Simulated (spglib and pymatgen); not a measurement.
A powder of EuZnSi is hexagonal.

Simulated powder pattern, Cu Kα1, λ = 1.54056 Å (kinematic, ideal powder, no thermal factors, no anomalous dispersion; the 18 strongest lines at most, above 1 %, up to 2θ = 90°):

```tsv
2θ (°)	I/Imax (%)
20.52	2.9
24.34	25
26.46	5.3
32.04	100
41.74	13
42.83	35
47.94	2.3
48.91	8.0
49.87	3.8
54.48	22
61.35	23
67.01	3.1
67.80	3.0
70.13	10
71.68	19
78.46	5.7
82.88	3.6
85.80	6.0
```

Problem. Assign Miller indices and find the cell.

Solution. Centring P, a = 4.219 Å, b = 4.219 Å, c = 8.648 Å, α = 90.00°, β = 90.00°, γ = 120.00°. Lines: 20.52° (0002), 24.34° (1 0 -1 0), 26.46° (1 0 -1 1), 32.04° (1 0 -1 2), 41.74° (0004), 42.83° (1 1 -2 0), 47.94° (1 1 -2 2), 48.91° (1 0 -1 4), 49.87° (2 0 -2 0), 54.48° (2 0 -2 2), 61.35° (1 1 -2 4), 67.01° (2 0 -2 4), 67.80° (2 1 -3 0), 70.13° (1 0 -1 6), 71.68° (2 1 -3 2), 78.46° (3 0 -3 0), 82.88° (2 1 -3 4), 85.80° (2 0 -2 6). The structure behind the pattern has space group P6₃/mmc (No. 194); the lines alone need not fix it.

Structure: Materials Project mp-21234, relaxed with DFT. By spglib and pymatgen, symprec 0.01 Å.
